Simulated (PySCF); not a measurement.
Gas-phase reaction: AlHCl2 + C4H10 (isobutane) ⇌ AlH(CH3)2 + 2 CH2Cl

Computed with PySCF and rigid-rotor harmonic-oscillator thermochemistry at 1 bar. † marks an energy on the PBE0/def2-TZVP geometry and frequencies. MP2 freezes the core. Open shells (unrestricted): CH2Cl (multiplicity 2); the rest are closed-shell singlets. B3LYP is the form with VWN-RPA correlation. AlHCl2, AlH(CH3)2, CH2Cl: computed as isolated molecules; such fragments, hydroxides, amides, oligomers or adducts are transient or little studied in the gas. MP2 isn't extrapolated to the basis-set limit.

ωB97M-V/def2-TZVP† gives ΔH°(298 K) = 719 kJ.

**Question.** What do B3LYP/def2-TZVP†, BLYP/def2-TZVP†, MP2/def2-SVP† give?

**Answer.** B3LYP/def2-TZVP†: 676 kJ; BLYP/def2-TZVP†: 651 kJ; MP2/def2-SVP†: 783 kJ. For scale, ΔH°(298 K) is 719 kJ at this level, 718 kJ at ωB97X-V/def2-TZVP†, and runs from 630 to 783 kJ over the 17 levels computed.
